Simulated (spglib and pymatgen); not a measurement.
## Sc2Co12P7 in P-6

```cif
data_Co12P7Sc2
_chemical_formula_sum 'Sc2 Co12 P7'
_space_group_name_H-M_alt 'P-6'
_space_group_IT_number 174
_space_group_name_Hall 'P -6'
_cell_length_a 8.95680
_cell_length_b 8.95680
_cell_length_c 3.53730
_cell_angle_alpha 90.000
_cell_angle_beta 90.000
_cell_angle_gamma 120.000
loop_
_atom_site_label
_atom_site_type_symbol
_atom_site_symmetry_multiplicity
_atom_site_Wyckoff_symbol
_atom_site_fract_x
_atom_site_fract_y
_atom_site_fract_z
_atom_site_occupancy
Sc1 Sc 1 e 0.66667 0.33333 0.00000 1
Sc2 Sc 1 b 0.00000 0.00000 0.50000 1
Co1 Co 3 j 0.27067 0.22843 0.00000 1
Co2 Co 3 j 0.05777 0.51183 0.00000 1
Co3 Co 3 k 0.38867 0.10393 0.50000 1
Co4 Co 3 k 0.23187 0.43313 0.50000 1
P1 P 3 j 0.04107 0.25713 0.00000 1
P2 P 3 k 0.62607 0.07493 0.50000 1
P3 P 1 c 0.33333 0.66667 0.00000 1
```

Question: State what symmetry allows for the dielectric, piezoelectric and elastic tensors.

Answer: 
- Point group: -6
- Centre of inversion: no
- Chiral (Sohncke) group: no
- Spontaneous polarisation: forbidden
- Dielectric tensor: 2 independent; non-zero ε11, ε22, ε33
- Piezoelectric tensor: 2 independent; non-zero d11, d12, d16, d21, d22, d26
- Elastic tensor: 5 independent; non-zero C11, C12, C13, C22, C23, C33, C44, C55, C66

(Cartesian frame: a along x, b in the xy plane; Voigt indices.)

The structure is the DFT-relaxed one (GGA, GGA+U or r2SCAN) of Materials Project entry mp-1191428. By spglib and pymatgen, symprec 0.01 Å.
